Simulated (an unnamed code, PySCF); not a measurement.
Breaking a bond: SMILES C[SeH]. The C1–Se5 bond (C1 also carries H, H, H; Se5 carries H) is stretched with both fragments frozen at the PBE0/def2-TZVP optimised geometry. Each curve is given relative to its own lowest point near equilibrium.

```csv
R / Å,A,B,C
1.56,107.1,108.0,100.4
1.66,50.9,51.7,47.1
1.73,26.9,27.6,24.4
1.81,10.4,10.8,9.0
1.88,2.9,3.2,2.2
1.95,0.1,0.2,0.0
1.98,0.0,0.0,0.1
2.06,2.3,2.0,2.9
2.17,9.7,8.9,10.9
2.24,16.0,14.8,17.6
2.45,38.1,35.4,41.5
2.61,55.5,51.0,60.7
2.88,81.6,73.4,91.2
3.21,—,91.7,122.8
3.52,—,101.1,146.5
3.92,—,106.6,169.8
4.33,—,108.7,187.1
4.76,—,109.4,199.7
5.33,—,109.8,210.4
5.85,—,109.9,216.3
6.86,—,109.9,222.7
```

Energies in mEh.

Q: Which curve belongs to which method? The methods are FIC MRCISD+Q on CASSCF(2,2)/cc-pVDZ, cores with 3d frozen (unnamed code); CCSD on RHF/cc-pVDZ, cores with 3d frozen (unnamed code); PySCF with restricted CAM-B3LYP/cc-pVDZ.

A: A is RCCSD; B is MRCISD+Q; C is RKS-CAM-B3LYP.

A dash means that the run gave no value there, or that the column was ended at a point which the program doubted or which failed a test of continuity chosen for this set; such a test can also cut sound points.

The T1 diagnostic of CCSD on the restricted reference of RCCSD exceeds 0.045 at 3.52 to 6.86 Å. At the longest distance RKS-CAM-B3LYP leaves fractional charges on the fragments, a sign of delocalisation error or of the restricted form. The restricted form behind RKS-CAM-B3LYP keeps the bonding electrons paired and can't separate into open-shell fragments.
